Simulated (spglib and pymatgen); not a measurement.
**Ho$_{2}$Sn$_{3}$(PbS$_{4}$)$_{3}$ structure problem**

Space group Pmc2₁ (No. 26); a = 3.9397 Å, b = 20.4247 Å, c = 11.6524 Å, α = β = γ = 90.00°

```csv
atom,site,symmetry,x,y,z
Ho,2a,m..,0.0000,0.1066,0.8695
Ho,2a,m..,0.0000,0.5879,0.0484
Sn,2b,m..,0.5000,0.0887,0.1768
Sn,2b,m..,0.5000,0.2498,0.6927
Sn,2b,m..,0.5000,0.4283,0.2002
Pb,2a,m..,0.0000,0.2603,0.2901
Pb,2a,m..,0.0000,0.0844,0.4920
Pb,2a,m..,0.0000,0.6212,0.4219
S,2b,m..,0.5000,0.3627,0.3894
S,2b,m..,0.5000,0.3246,0.0945
S,2b,m..,0.5000,0.6263,0.2105
S,2a,m..,0.0000,0.1586,0.0935
S,2b,m..,0.5000,0.1246,0.7048
S,2a,m..,0.0000,0.0177,0.2607
S,2b,m..,0.5000,0.1583,0.3577
S,2a,m..,0.0000,0.4961,0.2528
S,2b,m..,0.5000,0.0321,0.9814
S,2b,m..,0.5000,0.4914,0.0098
S,2a,m..,0.0000,0.2432,0.8444
S,2a,m..,0.0000,0.7387,0.0479
```

Compute the powder pattern for Co Kα radiation (λ = 1.79026 Å).

Simulated powder pattern, Co Kα, λ = 1.79026 Å (kinematic, ideal powder, no thermal factors, no anomalous dispersion; the 30 strongest lines at most, above 1 %, up to 2θ = 90°):

| 2θ (°) | d (Å) | I/Imax (%) | hkl |
|---|---|---|---|
| 20.19 | 5.106 | 15 | (040) |
| 20.38 | 5.061 | 31 | (022) |
| 26.27 | 3.940 | 22 | (100) |
| 26.85 | 3.855 | 22 | (051) |
| 26.96 | 3.840 | 34 | (042) |
| 27.13 | 3.816 | 15 | (013) |
| 28.55 | 3.630 | 20 | (023) |
| 30.49 | 3.404 | 46 | (060) |
| 30.77 | 3.374 | 72 | (033) |
| 31.75 | 3.273 | 100 | (131) |
| 31.84 | 3.264 | 60 | (102) |
| 37.92 | 2.755 | 36 | (151) |
| 37.99 | 2.750 | 52 | (142) |
| 38.12 | 2.741 | 44 | (113) |
| 39.18 | 2.670 | 20 | (123) |
| 41.44 | 2.530 | 13 | (044) |
| 44.66 | 2.356 | 42 | (162) |
| 44.93 | 2.342 | 16 | (104) |
| 45.48 | 2.315 | 13 | (015) |
| 52.97 | 2.007 | 19 | (173) |
| 54.05 | 1.970 | 36 | (200) |
| 54.10 | 1.968 | 17 | (125) |
| 54.36 | 1.959 | 17 | (093) |
| 54.98 | 1.939 | 26 | (191) |
| 55.28 | 1.930 | 21 | (164) |
| 55.45 | 1.924 | 14 | (135) |
| 63.34 | 1.705 | 13 | (260) |
| 63.50 | 1.701 | 20 | (233) |
| 80.23 | 1.389 | 11 | (293) |
| 81.10 | 1.377 | 11 | (1 12 4) |

Structure: Materials Project mp-559287, relaxed with DFT. By spglib and pymatgen, symprec 0.01 Å.
